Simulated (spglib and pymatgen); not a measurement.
Given:

```cif
data_La6Pd8
_chemical_formula_sum 'La6 Pd8'
_space_group_name_H-M_alt 'P 1'
_space_group_IT_number 1
_cell_length_a 8.31658
_cell_length_b 8.31658
_cell_length_c 8.31658
_cell_angle_alpha 114.752
_cell_angle_beta 114.752
_cell_angle_gamma 114.752
loop_
_space_group_symop_operation_xyz
  'x, y, z'
loop_
_atom_site_label
_atom_site_type_symbol
_atom_site_fract_x
_atom_site_fract_y
_atom_site_fract_z
_atom_site_occupancy
La1 La 0.40604 0.28252 0.03041 1
La2 La 0.59396 0.71748 0.96959 1
La3 La 0.03041 0.40604 0.28252 1
La4 La 0.96959 0.59396 0.71748 1
La5 La 0.28252 0.03041 0.40604 1
La6 La 0.71748 0.96959 0.59396 1
Pd1 Pd 0.00000 0.00000 0.00000 1
Pd2 Pd 0.50000 0.50000 0.50000 1
Pd3 Pd 0.22083 0.56107 0.05711 1
Pd4 Pd 0.77917 0.43893 0.94289 1
Pd5 Pd 0.05711 0.22083 0.56107 1
Pd6 Pd 0.94289 0.77917 0.43893 1
Pd7 Pd 0.56107 0.05711 0.22083 1
Pd8 Pd 0.43893 0.94289 0.77917 1
```

### Question
What is the symmetry of this crystal? Give space group, standard cell and sites.

### Answer
Trigonal, point group -3, Pearson symbol hR14; the primitive cell holds 14 atoms. Sites, in one of the equivalent choices of origin:

Space group R-3, hexagonal axes (No. 148); a = b = 14.0089 Å, c = 5.8089 Å, α = β = 90.00°, γ = 120.00°

```csv
atom,site,symmetry,x,y,z
La,18f,1,0.1664,0.2092,0.2397
Pd,3a,-3.,0.0000,0.0000,0.0000
Pd,3b,-3.,0.0000,0.0000,0.5000
Pd,18f,1,0.2814,0.0588,0.2797
```

The structure is the DFT-relaxed one (GGA, GGA+U or r2SCAN) of Materials Project entry mp-1104435. Worked out with spglib and pymatgen to 0.01 Å.
